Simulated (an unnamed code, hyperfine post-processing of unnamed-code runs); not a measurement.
# From spin density to shift: 7Li in LiMnF3

A spin-polarised calculation (DFT, PBEsol+U, plane-wave PAW, default files (PAW set soft_2), collinear spin, scalar-relativistic; the unnamed code) with all Mn moments parallel (S = 2.5 each) puts a spin density ρ↑ − ρ↓ of 0.01844 e/Å³, counted along the moments, at one Li nucleus (6 Mn through links of 137° (6)). Take g = 2, spin-only moments and Θ = 0 K (a pure Curie law); γ/2π of 7Li is 16.5483 MHz/T.

**Task.** Find the contact field, the hyperfine constant and the contact shift at 330 K and 290 K, supposing that the crystal is a paramagnet with these local moments at both.

1. A spin density ρ_s carries a moment density μB ρ_s, and the contact field is B_c = (2μ₀/3) μB ρ_s. For 1 e/Å³ that is 7.769 T, so B_c = 0.1433 T.

2. With H = A S·I summed over the ions, A = γB_c/(2πS) = 16.5483 × 0.1433 / 2.5 = 0.949 MHz.

3. In a field B0 the paramagnet reaches only a fraction of saturation, M/M_sat = g μB (S + 1) B0 / [3 k_B (T − Θ)]. At 330 K this is 4.7495e-03 per tesla, or 1.12 % at 2.35 T.

4. The shift is that fraction of B_c over B0, so B0 drops out: δ = 0.1433 × 4.7495e-03 × 10⁶ = 681 ppm at 330 K.

5. At 290 K it scales by (330 − Θ)/(290 − Θ) = 1.138, to 774 ppm.

6. The sign says that the spin at the nucleus is parallel to the Mn moments, as where half-filled orbitals delocalise onto the site. Over this level and the 2 others of the session's ladder with the same moment and an open gap (any hybrids aside), the field runs from 0.143 to 0.197 T. Spin flips in this cell gave a rough Θ of -54 K, not relied on, which would scale the first shift by 0.86. Orbital and pseudocontact parts are not included.

Wall times in the study that this comes from, which may hold more runs than are used here (unnamed code, LiMnF3, 10 atoms), all on 4 threads of Arm Neoverse V1, shared host:

| run | level | k-mesh | cutoff | runs | wall time |
| --- | --- | --- | --- | --- | --- |
| relaxation of atoms and fields at the nuclei | PBEsol+U, spin-polarised | 4×4×3 | 420 eV | 1 | 8.9 s |
| SCF and fields at the nuclei | PBEsol+U, spin-polarised | 4×4×4 | 420 eV | 2 | 6.9 to 7.2 s each |
| SCF and fields at the nuclei | r2SCAN, spin-polarised | 4×4×4 | 500 eV | 1 | 15 s |
| SCF and fields at the nuclei | PBEsol, spin-polarised | 4×4×4 | 420 eV | 1 | 6.2 s |
| SCF and fields at the nuclei | HSE06, spin-polarised | 3×3×3 | 420 eV | 1 | 33 s |
| SCF and fields at the nuclei | r2SCANh, spin-polarised | 3×3×3 | 500 eV | 1 | 45 s |
| SCF and fields at the nuclei (altered settings) | PBEsol+U, spin-polarised | 4×4×4 | 200 eV | 1 | 3.4 s |
| SCF and fields at the nuclei (altered settings) | PBEsol+U, spin-polarised | 3×3×3 | 420 eV | 1 | 5.3 s |

[Hosts, paths, dates, database ids (printed as entryN), source tags and the programs' standing remarks are cut or masked in the printed files.]
